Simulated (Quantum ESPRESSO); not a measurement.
# A self-consistent single point of MnS (R3m, 4 atoms in the cell) with Quantum ESPRESSO

Method: PBE, SSSP 1.1.2 efficiency (PBE) pseudopotentials (plane waves; Quantum ESPRESSO).

Input as run:

```fortran
&control
 calculation = 'scf',
 prefix = 'mns',
 outdir = './tmp/',
 pseudo_dir = './',
 tprnfor = .true.,
 tstress = .true.,
/
&system
 ibrav = 0,
 celldm(1) = 12.1417437059,
 nat = 4,
 ntyp = 3,
 ecutwfc = 50,
 ecutrho = 400,
 occupations = 'smearing',
 smearing = 'fermi-dirac',
 degauss = 0.00147,
 nspin = 2,
 starting_magnetization(1) = 0.333,
 starting_magnetization(2) = -0.333,
/
&electrons
 conv_thr = 1.0d-9,
 mixing_beta = 0.4,
/
ATOMIC_SPECIES
Mn1   54.9380  mn_pbe_v1.5.uspp.F.UPF
Mn2   54.9380  mn_pbe_v1.5.uspp.F.UPF
S     32.0600  s_pbe_v1.4.uspp.F.UPF
CELL_PARAMETERS alat
   0.8164965809     0.4082482905     0.4082482905
   0.4082482905     0.8164965809     0.4082482905
   0.4082482905     0.4082482905     0.8164965809
ATOMIC_POSITIONS crystal
Mn1   0.0027510000    0.0027510000    0.0027510000
Mn2   0.5000000000    0.5000000000    0.5000000000
S     0.2500000000    0.2500000000    0.2500000000
S     0.7500000000    0.7500000000    0.7500000000
K_POINTS automatic
4 4 4  0 0 0
```

Output, abridged:

```
     Message from routine setup:
     using ibrav=0 with symmetry is DISCOURAGED, use correct ibrav instead
     G-vector sticks info
     --------------------
     sticks:   dense  smooth     PW     G-vecs:    dense   smooth      PW
     Sum        2591    1295    397                65815    23235    3995

     bravais-lattice index     =            0
     lattice parameter (alat)  =      12.1417  a.u.
     unit-cell volume          =     487.1652 (a.u.)^3
     number of atoms/cell      =            4
     number of atomic types    =            3
     number of electrons       =        42.00
     number of Kohn-Sham states=           25
     kinetic-energy cutoff     =      50.0000  Ry
     charge density cutoff     =     400.0000  Ry
     scf convergence threshold =      1.0E-09
     mixing beta               =       0.4000
     number of iterations used =            8  plain     mixing
     Exchange-correlation=  SLA  PW   PBX  PBC
                           (   1   4   3   4   0   0   0)

     crystal axes: (cart. coord. in units of alat)
               a(1) = (   0.816497   0.408248   0.408248 )
               a(2) = (   0.408248   0.816497   0.408248 )
               a(3) = (   0.408248   0.408248   0.816497 )

     reciprocal axes: (cart. coord. in units 2 pi/alat)
               b(1) = (  1.837117 -0.612372 -0.612372 )
               b(2) = ( -0.612372  1.837117 -0.612372 )
               b(3) = ( -0.612372 -0.612372  1.837117 )

     ./mn_pbe_v1.5.uspp.F.UPF
     Pseudo is Ultrasoft + core correction, Zval = 15.0
     Using radial grid of  859 points,  6 beta functions with:
     Q(r) pseudized with  8 coefficients,  rinner =    0.950   0.950   0.950
                                                       0.950   0.950

     ./mn_pbe_v1.5.uspp.F.UPF
     Pseudo is Ultrasoft + core correction, Zval = 15.0
     Using radial grid of  859 points,  6 beta functions with:
     Q(r) pseudized with  8 coefficients,  rinner =    0.950   0.950   0.950
                                                       0.950   0.950

     ./s_pbe_v1.4.uspp.F.UPF
     Pseudo is Ultrasoft + core correction, Zval =  6.0
     Using radial grid of  907 points,  6 beta functions with:
     Q(r) pseudized with  8 coefficients,  rinner =    1.300   1.300   1.300
                                                       1.300   1.300

     atomic species   valence    mass     pseudopotential
     Mn1              15.00    54.93800     Mn( 1.00)
     Mn2              15.00    54.93800     Mn( 1.00)
     S                 6.00    32.06000     S ( 1.00)

     Starting magnetic structure
     atomic species   magnetization
     Mn1             0.333
     Mn2            -0.333
     S               0.000

      6 Sym. Ops. (no inversion) found

   Cartesian axes

     site n.     atom                  positions (alat units)
         1        Mn1    tau(   1) = (   0.0044924   0.0044924   0.0044924  )
         2        Mn2    tau(   2) = (   0.8164966   0.8164966   0.8164966  )
         3        S      tau(   3) = (   0.4082483   0.4082483   0.4082483  )
         4        S      tau(   4) = (   1.2247449   1.2247449   1.2247449  )

     number of k points=    13  Fermi-Dirac smearing, width (Ry)=  0.0015
                       cart. coord. in units 2pi/alat
        k(    1) = (   0.0000000   0.0000000   0.0000000), wk =   0.0156250
        k(    2) = (  -0.1530931  -0.1530931   0.4592793), wk =   0.0937500
        k(    3) = (   0.3061862   0.3061862  -0.9185587), wk =   0.0468750
   [... 10 lines left out ...]

     Dense  grid:    65815 G-vectors     FFT dimensions: (  80,  80,  80)

     Smooth grid:    23235 G-vectors     FFT dimensions: (  60,  60,  60)

     Initial potential from superposition of free atoms

     starting charge      40.9998, renormalised to      42.0000

     Self-consistent Calculation

     iteration #  1     ecut=    50.00 Ry     beta= 0.40
     Davidson diagonalization with overlap
     ethr =  1.00E-02,  avg # of iterations =  4.0

     total energy              =    -470.43747421 Ry
     estimated scf accuracy    <       1.03465361 Ry

     total magnetization       =     0.00 Bohr mag/cell
     absolute magnetization    =     9.15 Bohr mag/cell

     iteration #  2     ecut=    50.00 Ry     beta= 0.40
     Davidson diagonalization with overlap
     ethr =  2.46E-03,  avg # of iterations =  5.0

     total energy              =    -470.72497319 Ry
     estimated scf accuracy    <       0.18792150 Ry

     total magnetization       =     0.00 Bohr mag/cell
     absolute magnetization    =     8.80 Bohr mag/cell

     iteration #  3     ecut=    50.00 Ry     beta= 0.40
     Davidson diagonalization with overlap
     ethr =  4.47E-04,  avg # of iterations =  3.0

     negative rho (up, down):  7.028E-05 6.070E-05

     total energy              =    -470.76676203 Ry
     estimated scf accuracy    <       0.01465240 Ry

     total magnetization       =     0.00 Bohr mag/cell
     absolute magnetization    =     9.00 Bohr mag/cell

   [... 9 blocks of this kind left out ...]

     iteration # 13     ecut=    50.00 Ry     beta= 0.40
     Davidson diagonalization with overlap
     ethr =  9.88E-11,  avg # of iterations =  4.0

     negative rho (up, down):  1.669E-04 1.205E-04

     total energy              =    -470.77125203 Ry
     estimated scf accuracy    <          9.4E-09 Ry

     total magnetization       =     0.00 Bohr mag/cell
     absolute magnetization    =     9.00 Bohr mag/cell

     iteration # 14     ecut=    50.00 Ry     beta= 0.40
     Davidson diagonalization with overlap
     ethr =  2.25E-11,  avg # of iterations =  3.9

     negative rho (up, down):  1.669E-04 1.205E-04

     Magnetic moment per site  (integrated on atomic sphere of radius R)
     atom   1 (R=0.167)  charge= 13.1669  magn=  4.1899
     atom   2 (R=0.168)  charge= 13.2097  magn= -4.2034
     atom   3 (R=0.167)  charge=  4.6225  magn= -0.0041
     atom   4 (R=0.167)  charge=  4.6421  magn=  0.0044

     End of self-consistent calculation

 ------ SPIN UP ------------

          k = 0.0000 0.0000 0.0000 (  2917 PWs)   bands (ev):

   -71.9518 -67.1192 -40.6967 -40.6882 -40.6882 -35.9706 -35.9706 -35.9587
    -4.3089  -3.0285   3.3890   5.6454   5.6454   6.9027   6.9027   7.0766
     8.2577   8.2577   8.2655   8.3852   8.3852  10.9217  10.9217  11.0070
    12.0426

          k =-0.1531-0.1531 0.4593 (  2913 PWs)   bands (ev):

   -71.9517 -67.1190 -40.6964 -40.6909 -40.6889 -35.9744 -35.9716 -35.9581
    -3.8113  -2.9055   4.1155   5.1459   5.4894   5.7177   6.6269   6.6328
     7.0024   7.5970   7.7081   8.7179   8.8542  10.7059  11.1986  11.3282
    11.6231

   [... 11 blocks of this kind left out ...]

 ------ SPIN DOWN ----------

          k = 0.0000 0.0000 0.0000 (  2917 PWs)   bands (ev):

   -71.9502 -67.1215 -40.6950 -40.6864 -40.6864 -35.9730 -35.9730 -35.9611
    -4.3072  -3.0297   3.3897   5.6542   5.6542   6.9052   6.9052   7.0818
     8.1797   8.1797   8.2551   8.4530   8.4530  10.9184  10.9184  11.0134
    12.0444

          k =-0.1531-0.1531 0.4593 (  2913 PWs)   bands (ev):

   -71.9500 -67.1213 -40.6946 -40.6891 -40.6871 -35.9769 -35.9740 -35.9605
    -3.8091  -2.9073   4.1169   5.1717   5.4618   5.7284   6.6210   6.6363
     7.0019   7.5990   7.7002   8.7235   8.8538  10.7047  11.1864  11.3218
    11.6318

   [... 11 blocks of this kind left out ...]

     the Fermi energy is     9.9679 ev

!    total energy              =    -470.77125203 Ry
     estimated scf accuracy    <          6.6E-10 Ry
     smearing contrib. (-TS)   =      -0.00000000 Ry
     internal energy E=F+TS    =    -470.77125203 Ry

     The total energy is F=E-TS. E is the sum of the following terms:
     one-electron contribution =    -268.95647458 Ry
     hartree contribution      =     149.50154036 Ry
     xc contribution           =     -70.39188461 Ry
     ewald contribution        =    -280.92443320 Ry

     total magnetization       =     0.00 Bohr mag/cell
     absolute magnetization    =     9.00 Bohr mag/cell

     convergence has been achieved in  14 iterations

     negative rho (up, down):  1.669E-04 1.205E-04

     Forces acting on atoms (cartesian axes, Ry/au):

     atom    1 type  1   force =    -0.00451936   -0.00451936   -0.00451936
     atom    2 type  2   force =     0.00225714    0.00225714    0.00225714
     atom    3 type  3   force =     0.00102193    0.00102193    0.00102193
     atom    4 type  3   force =     0.00124029    0.00124029    0.00124029

     Total force =     0.009182     Total SCF correction =     0.000025

     negative rho (up, down):  1.669E-04 1.205E-04
          total   stress  (Ry/bohr**3)                   (kbar)     P=      -43.37
  -0.00029485  -0.00002312  -0.00002312          -43.37       -3.40       -3.40
  -0.00002312  -0.00029485  -0.00002312           -3.40      -43.37       -3.40
  -0.00002312  -0.00002312  -0.00029485           -3.40       -3.40      -43.37

   JOB DONE.
```

The run converged in 14 iterations.

The starting cell has typed, rounded lattice constants, without a prior relaxation at this level. Its lattice was rescaled by up to half a per cent. One atom was moved a little off its site on purpose. The magnetic order is the one reached from the typed start; others were not searched systematically. With a pressure of about -4 GPa the cell is away from its equilibrium volume at this level.

Cost on one core of a shared machine: roughly 3 min.
